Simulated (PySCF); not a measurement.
PySCF input file for Si(H)(F)(vinyl)(NH2) (C2H6FNSi), SMILES C=C[SiH](N)F, ωB97X-D3(BJ)/def2-SVP. 

```python
import numpy as np
from pyscf import gto, scf, dft
import os
os.environ['JAX_PLATFORMS'] = 'cpu'
from ase import Atoms, units
from ase.calculators.calculator import Calculator, all_changes
from sella import Sella

mol = gto.M(
    atom='''
    Si    0.38925187   -0.23177599    0.45544215
    N     1.90061147    0.40287299   -0.04392073
    F    -0.02207536   -1.58541284   -0.34411122
    C    -0.92785692    1.05135179    0.08607156
    C    -2.06048662    0.79881148   -0.55160506
    H     0.50632800   -0.67395316    1.83473418
    H     2.73865444   -0.14036474    0.07754759
    H     1.97070066    0.97705498   -0.86742083
    H    -0.74483936    2.05927427    0.43634365
    H    -2.29222329   -0.18833671   -0.91728024
    H    -2.80368722    1.55881421   -0.74246748
    ''',
    basis='def2-SVP',
    charge=0,
    spin=0,
    max_memory=1600,
    verbose=3,
)
mf = dft.RKS(mol, xc='wb97x-d3bj').density_fit(auxbasis='def2-universal-jkfit')
mf.grids.level = 3
mf.conv_tol = 1e-9
mf.max_cycle = 100
mf.kernel()
grad = mf.nuc_grad_method()
grad.grid_response = mol.nao <= 150
scan = grad.as_scanner()
scan.verbose = scan.base.verbose = 0
class SCF(Calculator):
    implemented_properties = ['energy', 'forces']
    def calculate(self, atoms=None, properties=None, system_changes=all_changes):
        super().calculate(atoms, properties, system_changes)
        e, g = scan(mol.set_geom_(self.atoms.positions, unit='Angstrom', inplace=False))
        assert scan.converged
        self.results = {'energy': float(e) * units.Hartree, 'forces': -np.asarray(g) * units.Hartree / units.Bohr}
atoms = Atoms(mol.elements, mol.atom_coords(unit='Angstrom'), calculator=SCF())
conv = Sella(atoms, order=0, internal=True, allow_fragments=True).run(fmax=0.002, steps=150)
mol_eq = mol.set_geom_(atoms.positions, unit='Angstrom', inplace=False)
print(mol_eq.tostring(format='xyz'))
mf.reset(mol_eq)
mf.verbose = 3
mf.kernel()
```

Program output:

```
converged SCF energy = -523.801853164425
     Step          Energy         fmax         cmax       rtrust          rho
Sella   0   -14253.374427       1.1230       0.0000       0.1000       1.0000
Sella   1   -14253.429938       1.1230       0.0000       0.1000       1.0842
Sella   2   -14253.438707       0.3294       0.0000       0.1000       1.3332
Sella   3   -14253.441933       0.1085       0.0000       0.1000       1.2680
Sella   4   -14253.443044       0.0734       0.0000       0.1000       1.3468
Sella   5   -14253.443408       0.0602       0.0000       0.1000       1.1651
Sella   6   -14253.443452       0.0257       0.0000       0.1000       1.3464
Sella   7   -14253.443473       0.0151       0.0000       0.1000       1.3331
Sella   8   -14253.443480       0.0087       0.0000       0.1000       1.2649
Sella   9   -14253.443482       0.0051       0.0000       0.1000       1.2712
Sella  10   -14253.443482       0.0028       0.0000       0.1000       1.3356
11
XYZ from PySCF
Si          0.38249246       -0.21510385        0.44521292
N           1.89509040        0.37439556       -0.09895006
F          -0.13626104       -1.54547120       -0.36329381
C          -0.93132491        1.06584629        0.15092368
C          -2.02977857        0.79019052       -0.56319516
H           0.54360580       -0.64365839        1.85743888
H           2.76561951       -0.08061624        0.15297642
H           1.97391438        0.87369418       -0.97845764
H          -0.80912078        2.07642502        0.56316658
H          -2.19055135       -0.20599191       -0.99143559
H          -2.80930822        1.53862630       -0.75105264
converged SCF energy = -523.804390915412
```

The calculation finished and met its thresholds.
